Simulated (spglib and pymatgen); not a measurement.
LuGa2Ni3: one structure

```yaml
crystal:
  lattice:
    - [8.62162, 0.00000, 0.00000]
    - [-4.31081, 7.46654, 0.00000]
    - [0.00000, 0.00000, 4.00883]
  atoms:
    - { symbol: Lu, position: [0.66667, 0.33333, 0.50000] }
    - { symbol: Lu, position: [0.33333, 0.66667, 0.50000] }
    - { symbol: Lu, position: [0.00000, 0.00000, 0.00000] }
    - { symbol: Ga, position: [0.48092, 0.48092, 0.00000] }
    - { symbol: Ga, position: [0.00000, 0.51908, 0.00000] }
    - { symbol: Ga, position: [0.51908, 0.00000, 0.00000] }
    - { symbol: Ga, position: [0.73030, 0.73030, 0.50000] }
    - { symbol: Ga, position: [0.00000, 0.26970, 0.50000] }
    - { symbol: Ga, position: [0.26970, 0.00000, 0.50000] }
    - { symbol: Ni, position: [0.82609, 0.19949, 0.00000] }
    - { symbol: Ni, position: [0.37341, 0.17391, 0.00000] }
    - { symbol: Ni, position: [0.80051, 0.62659, 0.00000] }
    - { symbol: Ni, position: [0.19949, 0.82609, 0.00000] }
    - { symbol: Ni, position: [0.17391, 0.37341, 0.00000] }
    - { symbol: Ni, position: [0.62659, 0.80051, 0.00000] }
    - { symbol: Ni, position: [0.29363, 0.29363, 0.50000] }
    - { symbol: Ni, position: [0.00000, 0.70637, 0.50000] }
    - { symbol: Ni, position: [0.70637, 0.00000, 0.50000] }
```

### Question
Compute the reciprocal basis b1, b2, b3 (a_i·b_j = 2π δ_ij).

### Answer
rows in 1/Å:
```
0.7288  0.4208  0.0000
0.0000  0.8415  0.0000
0.0000  0.0000  1.5673
```

Zone volume 0.9612 Å⁻³.

### Question
How many irreducible k-points remain of a Γ-centred 5×5×8 mesh, with time reversal?

### Answer
25 of 200.

### Question
Give a standard band path and its points in this reciprocal basis.

### Answer
Several could match; the one computed here: the path of Hinuma et al. (seekpath, lattice type hP2): Γ–M, M–K, K–Γ, Γ–A, A–L, L–H, H–A, L–M, H–K.

| point | k1 | k2 | k3 |
|---|---|---|---|
| Γ | 0.0000 | 0.0000 | 0.0000 |
| M | 0.5000 | 0.0000 | 0.0000 |
| K | 0.3333 | 0.3333 | 0.0000 |
| A | 0.0000 | 0.0000 | 0.5000 |
| L | 0.5000 | 0.0000 | 0.5000 |
| H | 0.3333 | 0.3333 | 0.5000 |

Structure: Materials Project mp-1222813, relaxed with DFT. Analysis: spglib and pymatgen, 0.01 Å.
